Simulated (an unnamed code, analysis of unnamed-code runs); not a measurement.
# Moving an added hole between V sites in VP2O7 (P2_1)

Question: does an added hole stay on the V atom where it is started in VP2O7 (P2_1), and if so, how high is the barrier for a hop to another V site nearby? Model: a cell of 80 host atoms.

Main program and level: unnamed code; plane-wave PAW DFT, PBEsol+U; relaxation of all atoms of a supercell at fixed charge in a uniform background; PAW set soft_1.

### Step 1. Starting point

The cell holds 80 atoms: 8 V, 16 P and 56 O. Its edges and angles: a = 12.316 Å, b = 10.774 Å, c = 12.316 Å, α = 131.2°, β = 99.6°, γ = 107.1°. It derives from VP2O7 (space group P2_1). Nearest the centre at fractional (0.614, 0.220, 0.107): O77 at 1.68 Å, O75 at 1.74 Å, O53 at 1.95 Å, O59 at 2.01 Å, P21 at 2.13 Å, P19 at 2.16 Å, V8 at 2.41 Å, V7 at 2.41 Å.

Hubbard terms: V d 4.0 eV. They were chosen, not fitted, to curb self-interaction in the shells named, the trial site's among them. The two sites are V7 and V8. The cell's shortest repeat is 9.6 Å. The host's moments were started ferromagnetic, high spin; both sites carry the same spin direction.

### Step 2. The cell without the carrier

The neutral cell is relaxed first, from small random displacements, so that bond lengths and moments with the carrier can be set beside those of a relaxed cell without it.

Input file neutral.relax/input.yaml:

```yaml
crystal:
  lattice:
    - [-6.69621663, 7.95124986, 6.60480157]
    - [2.93641165, -7.95124986, 6.65078217]
    - [6.69621663, 7.95124986, -6.60480157]
  atoms:
    - { symbol: V, position: [0.1373, 0.03015, 0.89446], spin: 1.0 }
    - { symbol: V, position: [0.1373, 0.53015, 0.39446], spin: 1.0 }
    - { symbol: V, position: [0.6373, 0.03015, 0.39446], spin: 1.0 }
    - { symbol: V, position: [0.6373, 0.53015, 0.89446], spin: 1.0 }
    - { symbol: V, position: [0.11431, 0.46985, 0.857151], spin: 1.0 }
    - { symbol: V, position: [0.11431, 0.96985, 0.357151], spin: 1.0 }
    - { symbol: V, position: [0.61431, 0.46985, 0.357151], spin: 1.0 }
    - { symbol: V, position: [0.61431, 0.96985, 0.857151], spin: 1.0 }
    - { symbol: P, position: [0.168602, 0.171088, 0.235954] }
    - { symbol: P, position: [0.168602, 0.671088, 0.735954] }
    - { symbol: P, position: [0.668602, 0.171088, 0.735954] }
    - { symbol: P, position: [0.668602, 0.671088, 0.235954] }
    - { symbol: P, position: [0.163736, 0.449239, 0.104453] }
    - { symbol: P, position: [0.163736, 0.949239, 0.604453] }
    - { symbol: P, position: [0.663736, 0.449239, 0.604453] }
    - { symbol: P, position: [0.663736, 0.949239, 0.104453] }
    - { symbol: P, position: [0.314866, 0.328912, 0.747514] }
    - { symbol: P, position: [0.314866, 0.828912, 0.247514] }
    - { symbol: P, position: [0.814866, 0.328912, 0.247514] }
    - { symbol: P, position: [0.814866, 0.828912, 0.747514] }
    - { symbol: P, position: [0.405214, 0.050761, 0.964498] }
    - { symbol: P, position: [0.405214, 0.550761, 0.464498] }
    - { symbol: P, position: [0.905214, 0.050761, 0.464498] }
    - { symbol: P, position: [0.905214, 0.550761, 0.964498] }
    - { symbol: O, position: [0.097496, 0.474161, 0.207098] }
    - { symbol: O, position: [0.097496, 0.974161, 0.707098] }
    - { symbol: O, position: [0.597496, 0.474161, 0.707098] }
    - { symbol: O, position: [0.597496, 0.974161, 0.207098] }
    - { symbol: O, position: [0.461388, 0.475514, 0.849705] }
    - { symbol: O, position: [0.461388, 0.975514, 0.349705] }
    - { symbol: O, position: [0.961388, 0.475514, 0.349705] }
    - { symbol: O, position: [0.961388, 0.975514, 0.849705] }
    - { symbol: O, position: [0.086777, 0.260594, 0.258883] }
    - { symbol: O, position: [0.086777, 0.760594, 0.758883] }
    - { symbol: O, position: [0.586777, 0.260594, 0.758883] }
    - { symbol: O, position: [0.586777, 0.760594, 0.258883] }
    - { symbol: O, position: [0.317033, 0.342008, 0.389202] }
    - { symbol: O, position: [0.317033, 0.842008, 0.889202] }
    - { symbol: O, position: [0.817033, 0.342008, 0.889202] }
    - { symbol: O, position: [0.817033, 0.842008, 0.389202] }
    - { symbol: O, position: [0.174497, 0.075743, 0.076056] }
    - { symbol: O, position: [0.174497, 0.575743, 0.576056] }
    - { symbol: O, position: [0.674497, 0.075743, 0.576056] }
    - { symbol: O, position: [0.674497, 0.575743, 0.076056] }
    - { symbol: O, position: [0.297195, 0.157992, 0.725026] }
    - { symbol: O, position: [0.297195, 0.657992, 0.225026] }
    - { symbol: O, position: [0.797195, 0.157992, 0.225026] }
    - { symbol: O, position: [0.797195, 0.657992, 0.725026] }
    - { symbol: O, position: [0.206236, 0.307249, 0.048825] }
    - { symbol: O, position: [0.206236, 0.807249, 0.548825] }
    - { symbol: O, position: [0.706236, 0.307249, 0.548825] }
    - { symbol: O, position: [0.706236, 0.807249, 0.048825] }
    - { symbol: O, position: [0.482938, 0.025839, 0.873335] }
    - { symbol: O, position: [0.482938, 0.525839, 0.373335] }
    - { symbol: O, position: [0.982938, 0.025839, 0.373335] }
    - { symbol: O, position: [0.982938, 0.525839, 0.873335] }
    - { symbol: O, position: [0.250314, 0.424257, 0.848755] }
    - { symbol: O, position: [0.250314, 0.924257, 0.348755] }
    - { symbol: O, position: [0.750314, 0.424257, 0.348755] }
    - { symbol: O, position: [0.750314, 0.924257, 0.848755] }
    - { symbol: O, position: [0.076995, 0.398891, 0.961242] }
    - { symbol: O, position: [0.076995, 0.898891, 0.461242] }
    - { symbol: O, position: [0.576995, 0.398891, 0.461242] }
    - { symbol: O, position: [0.576995, 0.898891, 0.961242] }
    - { symbol: O, position: [0.12419, 0.024486, 0.235873] }
    - { symbol: O, position: [0.12419, 0.524486, 0.735873] }
    - { symbol: O, position: [0.62419, 0.024486, 0.735873] }
    - { symbol: O, position: [0.62419, 0.524486, 0.235873] }
    - { symbol: O, position: [0.31235, 0.101109, 0.928104] }
    - { symbol: O, position: [0.31235, 0.601109, 0.428104] }
    - { symbol: O, position: [0.81235, 0.101109, 0.428104] }
    - { symbol: O, position: [0.81235, 0.601109, 0.928104] }
    - { symbol: O, position: [0.24829, 0.239406, 0.576183] }
    - { symbol: O, position: [0.24829, 0.739406, 0.076183] }
    - { symbol: O, position: [0.74829, 0.239406, 0.076183] }
    - { symbol: O, position: [0.74829, 0.739406, 0.576183] }
    - { symbol: O, position: [0.491576, 0.192751, 0.148987] }
    - { symbol: O, position: [0.491576, 0.692751, 0.648987] }
    - { symbol: O, position: [0.991576, 0.192751, 0.648987] }
    - { symbol: O, position: [0.991576, 0.692751, 0.148987] }
basis:
  ecutwfc: 420
  xc_grid: 2
hamiltonian:
  xc: pbesol
  hubbard:
    sites: [{ species: V, l: d, u_eff: 4.0 }]
    projectors: ortho-atomic
  pseudopotentials: { kind: paw, paw: { folder: soft_1 }, xc_functional: pbe }
kpoints:
  mp_grid: { grid: [1, 1, 1] }
magnetization:
  spin_polarized: true
  initial_magnetization: 8
  spin_locking: { lock_magnetization: hard }
scf:
  occupations: { method: fermi_dirac, width: 0.01 }
  max_iter: 120
  lower_state_search: "off"
output:
  forces: true
relax:
  f_tol: 0.02
  max_steps: 70
  random_displacement: { amplitude: 0.04, seed: 32 }
checkpoint:
  write: "../neutral.relax.run"
  compress: false
  write_wavefunctions: true
  write_every: 100000
```

Run with:

```
$ dft run input.yaml --threads 8 --pin off --max-ram 18841MiB --backend cpu --events-out ev --progress --plain --runs-dir out
```

Numbers of over 12 decimals in the logs are rounded to 6 here.

The program printed:

```text
[... repeated set-up lines and file paths are left out, and long positions are rounded to six places ...]
Engine: dft, aarch64-unknown-linux-gnu
Pseudopotentials: kind: paw
Pseudopotential: V, paw, valence charge 13, recommended cutoff 420 eV (normal), soft_1/V.paw
Pseudopotential: P, paw, valence charge 5, recommended cutoff 420 eV (normal), soft_1/P.paw
Pseudopotential: O, paw, valence charge 6, recommended cutoff 420 eV (normal), soft_1/O.paw
Functional definition: PBEsol
  exchange = pbesol_x
  correlation = pbesol_c
Crystal: 80 atoms, lattice volume = 1016.639 Å³
Basis set: ecut = 420 eV, 19829 PW (Γ), exchange–correlation on 180×150×180 points (8 copies of the dense FFT grid, shifted against one another)
Bands: 344, of which v1, the nominal top of the filled ones, is band 260 counted from 1 (259 counted from 0)
Symmetry: 1 space group operations
k-points: 1
Non-local potential: V, projectors of the file, l = 0: 3, l = 1: 2, l = 2: 3, l = 3: 1
Non-local potential: P, projectors of the file, l = 0: 2, l = 1: 2, l = 2: 1
Non-local potential: O, projectors of the file, l = 0: 2, l = 1: 2, l = 2: 1
PAW form: soft (Blöchl's): semilocal exchange-correlation on the pseudo side does not see the compensation charge
PAW frozen core: V, regenerated for the run's functional, and the local potential with it (the file was generated under x = pbe(κ = 0.804, μ = 0.219515), c = pbe(β = 0.066725))
PAW frozen core: P, regenerated for the run's functional, and the local potential with it (the file was generated under x = pbe(κ = 0.804, μ = 0.219515), c = pbe(β = 0.066725))
[...]
[... 4 atoms left out ...]
  atom  64  O     -0.00034777    -0.00021730     0.00723337
  [... 3 atoms left out ...]
  atom  68  O     -0.00047074    -0.00251106    -0.00137388
  [... 6 atoms left out ...]
  atom  75  O     -0.00303775    -0.00433113    -0.00205077
  [... 1 atom left out ...]
  atom  77  O     -0.00240593     0.00040328    -0.00425980
  [... 3 atoms left out ...]
  max |Σ_I F_I| component: 3.01e-5 eV/Å
--- Band table (eV) ---
  k-point 0 ↑: bands = ["-62.0692", "-62.0688", "-62.0681", "-62.0679", [... 336 left out ...] "13.4801", "13.5198", "13.5208", "13.6022"]
  k-point 0 ↓: bands = ["-61.0085", "-61.0082", "-61.0075", "-61.0074", [... 336 left out ...] "13.5157", "13.5446", "13.5456", "13.6217"]
Occupation matrices written to <dir>
--- Relaxed structure (5 steps of the walk, 5 accepted, 0 SCFs on fresh bases) ---
  F+E_penalty+E_count = -66343.52859424 eV   max|allowed force component| = 1.003e-2 eV/Å
  atoms:
    - { symbol: V, position: [0.136999, 0.030455, 0.894374] }
    - { symbol: V, position: [0.136704, 0.530049, 0.394135] }
[...]
- { symbol: V, position: [0.613983, 0.470063, 0.356606] }
    - { symbol: V, position: [0.613870, 0.969739, 0.856466] }
[...]
- { symbol: P, position: [0.814624, 0.329057, 0.246729] }
    [... 1 atom left out ...]
    - { symbol: P, position: [0.404859, 0.050252, 0.964478] }
[...]
- { symbol: O, position: [0.482337, 0.024258, 0.872646] }
[...]
- { symbol: O, position: [0.749194, 0.422958, 0.347102] }
    [... 4 atoms left out ...]
    - { symbol: O, position: [0.576973, 0.898685, 0.960989] }
    [... 3 atoms left out ...]
    - { symbol: O, position: [0.622781, 0.523431, 0.234379] }
    [... 6 atoms left out ...]
    - { symbol: O, position: [0.748874, 0.239417, 0.075243] }
    [... 1 atom left out ...]
    - { symbol: O, position: [0.491307, 0.191620, 0.148678] }
    [... 3 atoms left out ...]
[key lines of the parts left out:]
SCF converged after 19 iterations
Magnetization: 8.0000 μB (264.0000 up, 256.0000 down)
Free energy (F): -66343.528594 eV
Fermi energy:    4.326431 (↑ 4.326431, ↓ 4.570701) eV
```

Elapsed: 95 s, on 8 threads of Arm Neoverse V2, shared host; peak memory 2.4 GiB; 12 min of CPU time.

The largest displacement from an ideal site is 0.021 Å.

(Continued in part 2 of 3.)

[Logs are printed without paths, hosts, clocks, repeated set-up lines and the standing remarks that a program may print on its own settings, such as how far it seeks lower states.]

[Hosts, paths, dates, database ids (printed as entryN), source tags and the programs' standing remarks are cut or masked in the printed files.]
